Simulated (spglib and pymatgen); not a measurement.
An unreduced description of a crystal follows.

```cif
data_Fe2O8P2
_chemical_formula_sum 'Fe2 O8 P2'
_space_group_name_H-M_alt 'P 1'
_space_group_IT_number 1
_cell_length_a 5.27449
_cell_length_b 4.76066
_cell_length_c 8.33212
_cell_angle_alpha 69.471
_cell_angle_beta 50.726
_cell_angle_gamma 56.360
loop_
_space_group_symop_operation_xyz
  'x, y, z'
loop_
_atom_site_label
_atom_site_type_symbol
_atom_site_fract_x
_atom_site_fract_y
_atom_site_fract_z
_atom_site_occupancy
Fe1 Fe 0.61642 0.61647 0.98718 1
Fe2 Fe 0.11642 0.61647 0.48718 1
O1 O 0.92910 0.09653 0.43447 1
O2 O 0.08691 0.69019 0.73718 1
O3 O 0.30374 0.13641 0.53989 1
O4 O 0.90916 0.13641 0.93447 1
O5 O 0.14593 0.54275 0.23718 1
O6 O 0.57221 0.69019 0.73718 1
O7 O 0.66063 0.54275 0.23718 1
O8 O 0.32368 0.09653 0.03989 1
P1 P 0.01987 0.30957 0.23718 1
P2 P 0.21297 0.92337 0.73718 1
```

Q: Determine the space group and list the independent atoms.

A: Orthorhombic, point group mmm, Pearson symbol oS24; the primitive cell holds 12 atoms. Sites, in one of the equivalent choices of origin:

Space group Cmcm (No. 63); a = 5.274 Å, b = 7.927 Å, c = 6.450 Å, α = β = γ = 90.00°

```tsv
atom	site	symmetry	x	y	z
Fe	4a	2/m..	0.0000	0.0000	0.0000
P	4c	m2m	0.0000	0.3466	0.2500
O	8f	m..	0.0000	0.2400	0.0527
O	8g	..m	0.2427	0.4631	0.2500
```

The structure is the DFT-relaxed one (GGA, GGA+U or r2SCAN) of Materials Project entry mp-25303. (spglib and pymatgen; tolerance 0.01 Å.)
